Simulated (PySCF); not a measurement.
Calculation: TPSSh-D3(BJ)/def2-TZVP // r2SCAN-D4/def2-SVP (PySCF). Gas-phase values, no solvent. One relaxed conformer stands for a flexible species; it need not be the lowest. 

Reference species: [Cd(OCH3)(N(CH3)2)] (neutral, multiplicity 1).

| Item | Value |
|---|---|
| mean distance from the central atom to its bonded neighbours | 1.986 Å |
| coordination number | 2 |
| HOMO | -5.14 eV |

Changed species: [Cd(OCH3)(F)] (Y = F; the reference has Y = N(CH3)2).

**Question.** What does the change do to the mean distance from the central atom to its bonded neighbours, coordination number and HOMO?

**Answer.** the mean distance from the central atom to its bonded neighbours decreases by 0.044 Å, to 1.942 Å; the coordination number is nearly the same; the HOMO drops by 1.61 eV, to -6.75 eV.
